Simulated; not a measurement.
# Si2MoN4 (monolayer): the gap under strain at three levels, part 3 of 5

Wanted: gap changes of Si2MoN4 (monolayer) under several strains (per length; ions relaxed at each).

A semilocal functional, HSE06 and G0W0, plane waves, PAW. Known limits of the many-body steps: not at the basis limit; coarse mesh for a sheet; no spin-orbit coupling; bindings not settled in the k mesh.

So far. Step 11 (Biaxial in xy -1.5 %: G0W0): The gap on the mesh goes from 2.09 eV to 3.02 eV, a correction of +0.93 eV. Between the two edge states, bare exchange in place of the xc potential would open the gap by 5.51 eV, and correlation takes back 4.58 eV. Step 12 (Biaxial in xy -1.5 %: excitons): The lowest singlet stands at 2.504 eV, 0.632 eV under the least direct gap on its mesh.

## (13) Biaxial in xy -1.5 %: PBE+SOC

This step: DFT, PBE with spin-orbit coupling, plane waves, PAW; PAW set soft_1.

Contents of input.yaml:

```yaml
crystal:
  lattice:
    - [2.8658412429, 0.0, 0.0]
    - [-1.4329206215, 2.4818913195, 0.0]
    - [0.0, 0.0, 37.2]
  atoms:
    - { symbol: Mo, position: [0.0, 0.0, 0.5] }
    - { symbol: "N", position: [0.3333333333, 0.6666666667, 0.533836773] }
    - { symbol: "N", position: [0.3333333333, 0.6666666667, 0.466163227] }
    - { symbol: Si, position: [0.3333333333, 0.6666666667, 0.5807439059] }
    - { symbol: Si, position: [0.3333333333, 0.6666666667, 0.4192560941] }
    - { symbol: "N", position: [0.6666666667, 0.3333333333, 0.594898839] }
    - { symbol: "N", position: [0.6666666667, 0.3333333333, 0.405101161] }
  periodic: [true, true, false]
kpoints:
  mp_grid: { grid: [9, 9, 1] }
  band_path:
    path: [[0.0, 0.0, 0.0], [0.5, 0.0, 0.0], [0.3333333333, 0.3333333333, 0.0]]
    npoints: 1
hamiltonian:
  xc: pbe
  pseudopotentials: { kind: paw_fr, paw: { folder: soft_1 } }
scf:
  occupations: { method: fermi_dirac, width: 0.02 }
  n_extra_bands: 12
magnetization:
  noncollinear: true
  spin_orbit: true
output:
  eigenvalues: true
  forces: true
  stress: true
  write_density: true
  write_potential: true
  elf: true
  volumetric_format: npy
```

On the command line:

```
$ dft run input.yaml --threads 2 --pin off --max-ram 92160MiB --backend cuda --events-out ev --progress --plain --runs-dir out --devices 1 --max-vram 13GiB
```

Numbers of over 12 decimals in the logs are rounded to 6 here.

Output:

```text
[...]
GPUs: using 1 of 1 available (devices: 1).
[...]
GPU FFT provider: cuFFT
GPU libraries: cuBLAS 13.8.2, cuFFT 12.4.0, cuSOLVER 12.3.4
Crystal: 7 atoms, lattice volume = 264.593 Å³
Basis set: ecut = 420 eV, 5177 PW (Γ), exchange–correlation on 40×40×500 points (8 copies of the dense FFT grid, shifted against one another)
[...]
k-point 1: bands = [... 38 lower, -7.5709, -7.5709, -5.7491, -5.7491, -2.8034, -2.8034, -2.6234, -2.6234, ... 8 higher]
  k-point 2: bands = [... 38 lower, -7.7234, -7.7234, -6.4320, -6.4320, -2.7573, -2.7573, -2.6454, -2.6454, ... 8 higher]
  k-point 11: bands = [... 38 lower, -7.7075, -7.6765, -5.7633, -5.6356, -3.4384, -3.4357, -1.4080, -1.2248, ... 8 higher]
[key lines of the parts left out:]
SCF converged after 10 iterations
Magnetization: |M| = 0.0000 μB,  M = (+0.0000, +0.0000, +0.0000) μB
Free energy (F): -7771.228520 eV
Fermi energy:    -4.487526 eV
P = ½ c Tr σ = 10.9017 N/m
```

Run time: 8.4 s. Hardware: 1 × NVIDIA H100 80GB HBM3 (shared by 6 runs) with 2 threads of AMD EPYC 7R13 (Zen 3), shared host; peak memory 1.1 GiB; 11 s of CPU time.

Numbers from this step:

* gap: 2.086 eV
* valence top at: Γ
* conduction bottom at: K
* least direct gap: 2.197 eV
* ionisation potential (top face): 5.524 eV
* electron affinity (top face): 3.438 eV

The gap is that of PBE.

## (14) Biaxial in xy -1.5 %: HSE06

This step: DFT, HSE06, plane waves, PAW; PAW set soft_1.

input.yaml, as its differences from that of step 13:

```diff
@@ -15,3 +15,3 @@
 kpoints:
-  mp_grid: { grid: [9, 9, 1] }
+  mp_grid: { grid: [6, 6, 1] }
   band_path:
@@ -20,14 +20,9 @@
 hamiltonian:
-  xc: pbe
-  pseudopotentials: { kind: paw_fr, paw: { folder: soft_1 } }
+  xc: hse06
+  pseudopotentials: { kind: paw, paw: { folder: soft_1 } }
 scf:
-  occupations: { method: fermi_dirac, width: 0.02 }
-  n_extra_bands: 12
-magnetization:
-  noncollinear: true
-  spin_orbit: true
+  occupations: { method: fixed }
+  n_extra_bands: 6
 output:
   eigenvalues: true
-  forces: true
-  stress: true
   write_density: true
```

Output:

```text
[...]
GPUs: using 1 of 1 available (devices: 1).
[...]
GPU FFT provider: cuFFT
GPU libraries: cuBLAS 13.8.2, cuFFT 12.4.0, cuSOLVER 12.3.4
Crystal: 7 atoms, lattice volume = 264.593 Å³
Basis set: ecut = 420 eV, 5177 PW (Γ)
Bands: 27, of which v1, the nominal top of the filled ones, is band 21 counted from 1 (20 counted from 0)
Symmetry: 12 space group operations
[...]
k-points: 7 of 36 (time reversal used)
[...]
k-point 0: bands = [... 17 lower, -8.8070, -8.7359, -8.7359, -6.1389, -2.3060, -2.3060, -1.7353, -1.7353, ... 2 higher]
  k-point 1: bands = [... 17 lower, -9.3883, -9.2894, -8.5885, -6.7638, -2.5423, -2.3957, -1.7142, -1.0201, ... 2 higher]
  k-point 2: bands = [... 17 lower, -9.7456, -8.6789, -8.6358, -7.4455, -2.2618, -2.2185, -1.7393, -0.6472, ... 2 higher]
  k-point 6: bands = [... 17 lower, -9.4620, -9.1317, -8.6940, -6.2526, -3.4587, -0.8743, 0.0726, 0.3528, ... 2 higher]
  the weakly bound empty levels are not read free of the cell's end (exact_exchange)
[key lines of the parts left out:]
Free energy (F): -7772.898579 eV
Fermi energy:    -6.138865 eV
```

The job ended after 19 s (1 × NVIDIA H100 80GB HBM3 (shared by 6 runs) with 2 threads; peak memory 1.6 GiB).

This step gave:

| Quantity | Value |
| --- | --- |
| gap | 2.680 eV |
| valence top at | Γ |
| conduction bottom at | K |
| least direct gap | 2.794 eV |
| ionisation potential (top face) | 6.139 eV |
| electron affinity (top face) | 3.459 eV |

The gap stands +0.59 eV against PBE.

## (15) Biaxial in xy -3.0 %: relaxing the ions

This step: DFT, PBE, plane waves, PAW; PAW set soft_1.

The cell differs from the one that the last finished run ended in (a 2.866 → 2.822 Å, b 2.866 → 2.822 Å).

Contents of input.yaml:

```yaml
crystal:
  lattice:
    - [2.8221989904, 0.0, 0.0]
    - [-1.4110994952, 2.4440960202, 0.0]
    - [0.0, 0.0, 37.2]
  atoms:
    - { symbol: Mo, position: [0.0, 0.0, 0.5] }
    - { symbol: "N", position: [0.3333333333, 0.6666666667, 0.5334989324] }
    - { symbol: "N", position: [0.3333333333, 0.6666666667, 0.4665010676] }
    - { symbol: Si, position: [0.3333333333, 0.6666666667, 0.580480695] }
    - { symbol: Si, position: [0.3333333333, 0.6666666667, 0.419519305] }
    - { symbol: "N", position: [0.6666666667, 0.3333333333, 0.5941355079] }
    - { symbol: "N", position: [0.6666666667, 0.3333333333, 0.4058644921] }
  periodic: [true, true, false]
kpoints:
  mp_grid: { grid: [6, 6, 1] }
hamiltonian:
  xc: pbe
  pseudopotentials: { kind: paw, paw: { folder: soft_1 } }
scf:
  occupations: { method: fermi_dirac, width: 0.02 }
relax:
  f_tol: 0.01
```

Output:

```text
GPUs: using 1 of 1 available (devices: 1).
[...]
GPU FFT provider: cuFFT
GPU libraries: cuBLAS 13.8.2, cuFFT 12.4.0, cuSOLVER 12.3.4
Crystal: 7 atoms, lattice volume = 256.595 Å³
Basis set: ecut = 420 eV, 5081 PW (Γ), exchange–correlation on 40×40×500 points (8 copies of the dense FFT grid, shifted against one another)
Bands: 28, of which v1, the nominal top of the filled ones, is band 21 counted from 1 (20 counted from 0)
[...]
- [2.822199, 0.0, 0.0]
    - [-1.411099, 2.444096, 0.0]
    - [0.0, 0.0, 37.2]
  atoms:
    - { symbol: Mo, position: [-4.758098676895718e-17, -5.2867763078234667e-17, 0.5] }
    - { symbol: N, position: [0.333333, 0.666667, 0.534199] }
    - { symbol: N, position: [0.333333, 0.666667, 0.465801] }
    - { symbol: Si, position: [0.333333, 0.666667, 0.581030] }
    - { symbol: Si, position: [0.333333, 0.666667, 0.418970] }
    - { symbol: N, position: [0.666667, 0.333333, 0.595742] }
    - { symbol: N, position: [0.666667, 0.333333, 0.404258] }
[key lines of the parts left out:]
SCF converged after 2 iterations
Free energy (F): -7769.824420 eV
Fermi energy:    -4.508361 eV
```

It took 10 s on 1 × NVIDIA H100 80GB HBM3 (shared by 6 runs) with 2 threads; peak memory 0.96 GiB.

Step by step:

| step | energy less that of the first step (eV) | largest force component (eV/Å) |
| --- | --- | --- |
| 1 | 0.0000 | 0.7688 |
| 2 | -0.0356 | 0.4939 |
| 3 | -0.0440 | 0.1867 |
| 4 | -0.0449 | 0.0736 |
| 5 | -0.0453 | 0.0008 |
| 6 | -0.0453 | 0.0007 |

Forces are held to the 12 operations that the run works with; a distortion that breaks them can't arise in this run.

The atoms that moved most (Å):

| atom | dx | dy | dz | length |
| --- | --- | --- | --- | --- |
| N7 | 0.000 | 0.000 | -0.060 | 0.060 |
| N6 | 0.000 | 0.000 | 0.060 | 0.060 |
| N2 | 0.000 | 0.000 | 0.026 | 0.026 |
| N3 | 0.000 | 0.000 | -0.026 | 0.026 |
| Si4 | 0.000 | 0.000 | 0.020 | 0.020 |
| Si5 | 0.000 | 0.000 | -0.020 | 0.020 |

Final coordinates:

```xyz
7
Lattice="2.8222 0.0000 0.0000 -1.4111 2.4441 0.0000 0.0000 0.0000 37.2000" Properties=species:S:1:pos:R:3
Mo    0.0000    0.0000   18.6000
N     0.0000    1.6294   19.8722
N     0.0000    1.6294   17.3278
Si    0.0000    1.6294   21.6143
Si    0.0000    1.6294   15.5857
N     1.4111    0.8147   22.1616
N     1.4111    0.8147   15.0384
```

## (16) Biaxial in xy -3.0 %: PBE

Contents of input.yaml:

```yaml
crystal:
  lattice:
    - [2.8221989904, 0.0, 0.0]
    - [-1.4110994952, 2.4440960202, 0.0]
    - [0.0, 0.0, 37.2]
  atoms:
    - { symbol: Mo, position: [0.0, 0.0, 0.5] }
    - { symbol: "N", position: [0.3333333333, 0.6666666667, 0.5341993528] }
    - { symbol: "N", position: [0.3333333333, 0.6666666667, 0.4658006472] }
    - { symbol: Si, position: [0.3333333333, 0.6666666667, 0.5810302024] }
    - { symbol: Si, position: [0.3333333333, 0.6666666667, 0.4189697976] }
    - { symbol: "N", position: [0.6666666667, 0.3333333333, 0.5957421018] }
    - { symbol: "N", position: [0.6666666667, 0.3333333333, 0.4042578982] }
  periodic: [true, true, false]
kpoints:
  mp_grid: { grid: [9, 9, 1] }
  band_path:
    path: [[0.0, 0.0, 0.0], [0.5, 0.0, 0.0], [0.3333333333, 0.3333333333, 0.0]]
    npoints: 1
hamiltonian:
  xc: pbe
  pseudopotentials: { kind: paw, paw: { folder: soft_1 } }
scf:
  occupations: { method: fermi_dirac, width: 0.02 }
  n_extra_bands: 6
output:
  eigenvalues: true
  forces: true
  stress: true
  write_density: true
  write_potential: true
  elf: true
  volumetric_format: npy
```

Output:

```text
[...]
GPUs: using 1 of 1 available (devices: 1).
[...]
GPU FFT provider: cuFFT
GPU libraries: cuBLAS 13.8.2, cuFFT 12.4.0, cuSOLVER 12.3.4
Crystal: 7 atoms, lattice volume = 256.595 Å³
Basis set: ecut = 420 eV, 5081 PW (Γ), exchange–correlation on 40×40×500 points (8 copies of the dense FFT grid, shifted against one another)
[...]
k-point 0: bands = [... 17 lower, -8.0454, -7.8515, -7.8515, -5.7572, -2.6483, -2.6483, -2.1081, -2.1081, ... 2 higher]
  k-point 1: bands = [... 17 lower, -8.3519, -8.1148, -7.6667, -5.9563, -2.8801, -2.6877, -2.1821, -1.7788, ... 2 higher]
  k-point 2: bands = [... 17 lower, -8.6783, -8.4109, -7.8762, -6.6140, -2.8687, -2.6981, -1.9364, -1.1017, ... 2 higher]
  k-point 11: bands = [... 17 lower, -8.6144, -8.2331, -7.8432, -5.7630, -3.2638, -1.3395, -0.6289, -0.4396, ... 2 higher]
[key lines of the parts left out:]
SCF converged after 11 iterations
Free energy (F): -7769.827516 eV
Fermi energy:    -4.508274 eV
P = ½ c Tr σ = 23.1513 N/m
```

Elapsed: 6.1 s, on 1 × NVIDIA H100 80GB HBM3 (shared by 6 runs) with 2 threads; peak memory 0.99 GiB.

Numbers from this step:

- gap: 2.493 eV
- valence top at: Γ
- conduction bottom at: K
- least direct gap: 2.499 eV
- ionisation potential (top face): 5.757 eV
- electron affinity (top face): 3.264 eV

The gap is indirect, with the least direct gap 0.006 eV higher.

## (17) Biaxial in xy -3.0 %: G0W0

This step: G0W0 on PBE, plane waves, PAW; PAW set soft_1.

input.yaml, the sections that differ from step 16:

```yaml
kpoints:
  mp_grid: { grid: [9, 9, 1] }
scf:
  occupations: { method: fixed }
gw:
  n_empty_bands: 362
  ecut_chi: 70.0
  qp_bands: [v2, c2]
  qp_kpoints: band_edges
  screening: { model: contour_deformation }
# crystal, hamiltonian: as in step 16
# output: removed
```

Output:

```text
GPUs: using 1 of 1 available (devices: 1).
[...]
GPU FFT provider: cuFFT
GPU libraries: cuBLAS 13.8.2, cuFFT 12.4.0, cuSOLVER 12.3.4
Crystal: 7 atoms, lattice volume = 256.595 Å³
Basis set: ecut = 420 eV, 5081 PW (Γ)
Bands: 28, of which v1, the nominal top of the filled ones, is band 21 counted from 1 (20 counted from 0)
Symmetry: 12 space group operations
[...]
k-points: 12 of 81 (time reversal used)
[...]
2    23     -2.6982   -15.8142    -4.0041   -20.9243  0.7580    -1.5687    -1.5922  root
[...]
11    20     -7.8433   -21.2230     3.2804   -17.3698  0.7613    -8.4222    -8.4161  root
    11    21     -5.7632   -20.9555     1.0774   -20.0014  0.7666    -5.6401    -5.6399  root
    11    22     -3.2639   -17.4262    -3.4235   -21.8910  0.7617    -2.2054    -2.2226  root
    11    23     -1.3396   -15.8829    -5.0053   -21.9908  0.7431    -0.1981    -0.2370  root
[key lines of the parts left out:]
SCF converged after 12 iterations
Free energy (F): -7769.827610 eV
Fermi energy:    -5.757355 eV
```

Run time: 61 s. Hardware: 1 × NVIDIA H100 80GB HBM3 (shared by 6 runs) with 2 threads; peak memory 1.8 GiB; 92 s of CPU time.

This step gave:

- bands summed: 383
- plane waves in the screening matrix: 297
- G0W0 gap on the mesh: 3.417 eV
- k of the valence top: 0.3333, 0.3333, 0
- k of the conduction bottom: 0.3333, 0.3333, 0
- starting gap on the mesh: 2.493 eV
- least direct G0W0 gap on the computed points: 3.417 eV

The gap on the mesh goes from 2.49 eV to 3.42 eV, a correction of +0.92 eV. Between the two edge states, bare exchange in place of the xc potential would open the gap by 5.42 eV, and correlation takes back 4.50 eV.

## (18) Biaxial in xy -3.0 %: excitons

This step: Bethe-Salpeter equation with static RPA screening on PBE, plane waves, PAW; PAW set soft_1.

input.yaml, as its differences from that of step 17:

```diff
@@ -15,3 +15,3 @@
 kpoints:
-  mp_grid: { grid: [9, 9, 1] }
+  mp_grid: { grid: [12, 12, 1] }
 hamiltonian:
@@ -22,6 +22,14 @@
 gw:
-  n_empty_bands: 362
-  ecut_chi: 70.0
-  qp_bands: [v2, c2]
-  qp_kpoints: band_edges
-  screening: { model: contour_deformation }
+  n_empty_bands: 120
+  ecut_chi: 90
+  qp_bands: [v1, c1]
+  qp_kpoints: []
+  bse:
+    transition_bands: [v2, c4]
+    qp_source: scissors
+    spin: singlet
+    broadening: 0.05
+    e_max: 6
+    de: 0.05
+    n_excitons: 12
+    scissors: 0.918
```

Output:

```text
GPUs: using 1 of 1 available (devices: 1).
[...]
GPU FFT provider: cuFFT
GPU libraries: cuBLAS 13.8.2, cuFFT 12.4.0, cuSOLVER 12.3.4
Crystal: 7 atoms, lattice volume = 256.595 Å³
Basis set: ecut = 420 eV, 5081 PW (Γ)
Bands: 28, of which v1, the nominal top of the filled ones, is band 21 counted from 1 (20 counted from 0)
Symmetry: 12 space group operations
[...]
k-points: 19 of 144 (time reversal used)
[...]
k-point 18: bands = [... 17 lower, -8.6145, -8.2330, -7.8432, -5.7630, -3.2637, -1.3394, -0.6288, -0.4395, ... 3 higher]
  ° read free of the cell's end (the report's vacuum.weakly_bound_levels)
--- G₀W₀: static screening alone, 144 q-points, 120 empty bands' worth ---
[...]
no quasiparticle row is asked (gw.qp_kpoints: []): no self-energy is formed
[...]
direct gap over the transition bands E_g = 3.4174 eV
[...]
solver: dense (1156 poles)
[...]
[key lines of the parts left out:]
SCF converged after 11 iterations
Free energy (F): -7769.827623 eV
Fermi energy:    -5.757175 eV
```

The job ended after 39 s (1 × NVIDIA H100 80GB HBM3 (shared by 6 runs) with 2 threads; peak memory 2.1 GiB; 63 s of CPU time).

Numbers from this step:

```
lowest singlet exciton                                         : 2.768 eV
binding of the lowest state below the direct gap               : 0.6496 eV
first strong exciton (over a fiftieth of the strongest listed) : 2.768 eV
direct gap of the transition levels                            : 3.417 eV
transitions in the window                                      : 1156
```

The lowest singlet stands at 2.768 eV, 0.650 eV under the least direct gap on its mesh.

## (19) Biaxial in xy -3.0 %: PBE+SOC

This step: DFT, PBE with spin-orbit coupling, plane waves, PAW; PAW set soft_1.

Contents of input.yaml:

```yaml
crystal:
  lattice:
    - [2.8221989904, 0.0, 0.0]
    - [-1.4110994952, 2.4440960202, 0.0]
    - [0.0, 0.0, 37.2]
  atoms:
    - { symbol: Mo, position: [0.0, 0.0, 0.5] }
    - { symbol: "N", position: [0.3333333333, 0.6666666667, 0.5341993528] }
    - { symbol: "N", position: [0.3333333333, 0.6666666667, 0.4658006472] }
    - { symbol: Si, position: [0.3333333333, 0.6666666667, 0.5810302024] }
    - { symbol: Si, position: [0.3333333333, 0.6666666667, 0.4189697976] }
    - { symbol: "N", position: [0.6666666667, 0.3333333333, 0.5957421018] }
    - { symbol: "N", position: [0.6666666667, 0.3333333333, 0.4042578982] }
  periodic: [true, true, false]
kpoints:
  mp_grid: { grid: [9, 9, 1] }
  band_path:
    path: [[0.0, 0.0, 0.0], [0.5, 0.0, 0.0], [0.3333333333, 0.3333333333, 0.0]]
    npoints: 1
hamiltonian:
  xc: pbe
  pseudopotentials: { kind: paw_fr, paw: { folder: soft_1 } }
scf:
  occupations: { method: fermi_dirac, width: 0.02 }
  n_extra_bands: 12
magnetization:
  noncollinear: true
  spin_orbit: true
output:
  eigenvalues: true
  forces: true
  stress: true
  write_density: true
  write_potential: true
  elf: true
  volumetric_format: npy
```

Output:

```text
[...]
GPUs: using 1 of 1 available (devices: 1).
[...]
GPU FFT provider: cuFFT
GPU libraries: cuBLAS 13.8.2, cuFFT 12.4.0, cuSOLVER 12.3.4
Crystal: 7 atoms, lattice volume = 256.595 Å³
Basis set: ecut = 420 eV, 5081 PW (Γ), exchange–correlation on 40×40×500 points (8 copies of the dense FFT grid, shifted against one another)
[...]
k-point 1: bands = [... 38 lower, -7.6672, -7.6672, -5.9556, -5.9556, -2.8905, -2.8905, -2.6802, -2.6802, ... 8 higher]
  k-point 2: bands = [... 38 lower, -7.8760, -7.8760, -6.6127, -6.6127, -2.8811, -2.8811, -2.6884, -2.6884, ... 8 higher]
  k-point 11: bands = [... 38 lower, -7.8589, -7.8257, -5.8247, -5.7002, -3.2664, -3.2640, -1.4311, -1.2509, ... 8 higher]
[key lines of the parts left out:]
SCF converged after 10 iterations
Magnetization: |M| = 0.0000 μB,  M = (+0.0000, +0.0000, +0.0000) μB
Free energy (F): -7771.002276 eV
Fermi energy:    -4.489063 eV
P = ½ c Tr σ = 23.1439 N/m
```

Elapsed: 8.6 s, on 1 × NVIDIA H100 80GB HBM3 (shared by 6 runs) with 2 threads; peak memory 1.1 GiB; 12 s of CPU time.

This step gave:

```yaml
gap: 2.434 eV
valence_top_at: K
conduction_bottom_at: K
least_direct_gap: 2.434 eV
ionisation_potential_top_face: 5.700 eV
electron_affinity_top_face: 3.266 eV
```

The gap stands −0.06 eV against PBE, and the valence top moves to (0.333, 0.333, 0.000).

## (20) Biaxial in xy -3.0 %: HSE06

This step: DFT, HSE06, plane waves, PAW; PAW set soft_1.

input.yaml, as its differences from that of step 19:

```diff
@@ -15,3 +15,3 @@
 kpoints:
-  mp_grid: { grid: [9, 9, 1] }
+  mp_grid: { grid: [6, 6, 1] }
   band_path:
@@ -20,17 +20,8 @@
 hamiltonian:
-  xc: pbe
-  pseudopotentials: { kind: paw_fr, paw: { folder: soft_1 } }
+  xc: hse06
+  pseudopotentials: { kind: paw, paw: { folder: soft_1 } }
 scf:
-  occupations: { method: fermi_dirac, width: 0.02 }
-  n_extra_bands: 12
-magnetization:
-  noncollinear: true
-  spin_orbit: true
+  occupations: { method: fixed }
+  n_extra_bands: 6
 output:
   eigenvalues: true
-  forces: true
-  stress: true
-  write_density: true
-  write_potential: true
-  elf: true
-  volumetric_format: npy
```

Output:

```text
[...]
GPUs: using 1 of 1 available (devices: 1).
[...]
GPU FFT provider: cuFFT
GPU libraries: cuBLAS 13.8.2, cuFFT 12.4.0, cuSOLVER 12.3.4
Crystal: 7 atoms, lattice volume = 256.595 Å³
Basis set: ecut = 420 eV, 5081 PW (Γ)
Bands: 27, of which v1, the nominal top of the filled ones, is band 21 counted from 1 (20 counted from 0)
Symmetry: 12 space group operations
[...]
k-points: 7 of 36 (time reversal used)
[...]
k-point 0: bands = [... 17 lower, -9.0400, -8.7327, -8.7327, -6.4030, -2.3826, -2.3826, -1.6832, -1.6832, ... 2 higher]
  k-point 1: bands = [... 17 lower, -9.5553, -9.3247, -8.7244, -6.9838, -2.6919, -2.4656, -1.6613, -0.9570, ... 2 higher]
  k-point 2: bands = [... 17 lower, -9.9762, -8.8381, -8.6596, -7.6299, -2.3454, -2.1848, -1.7549, -0.5690, ... 2 higher]
  k-point 6: bands = [... 17 lower, -9.6514, -9.3043, -8.8636, -6.3491, -3.2736, -0.9138, -0.0899, 0.1002, ... 2 higher]
  the weakly bound empty levels are not read free of the cell's end (exact_exchange)
[key lines of the parts left out:]
Free energy (F): -7772.747056 eV
Fermi energy:    -6.349085 eV
```

Run time: 21 s. Hardware: 1 × NVIDIA H100 80GB HBM3 (shared by 6 runs) with 2 threads; peak memory 1.6 GiB; 27 s of CPU time.

Numbers from this step:

```
gap                             : 3.075 eV
valence top at                  : K
conduction bottom at            : K
least direct gap                : 3.075 eV
ionisation potential (top face) : 6.349 eV
electron affinity (top face)    : 3.274 eV
```

The gap stands +0.58 eV against PBE, and the valence top moves to (0.333, 0.333, 0.000).

(Continued in part 4 of 5.)

[Paths, hosts, dates, memory and timing lines, banners, echoed tables and standing remarks are left out of the program output.]

[Logs are printed without paths, hosts, clocks, repeated set-up lines and the standing remarks that a program may print on its own settings, such as how far it seeks lower states.]

[Runs of the session that timed out or met a known fault of the program may be left out.]

[Cells called generated may have been cut or substituted from an entry of the Crystallography Open Database or the Materials Project.]

[Hosts, paths, dates, database ids (printed as entryN), source tags and the programs' standing remarks are cut or masked in the printed files.]
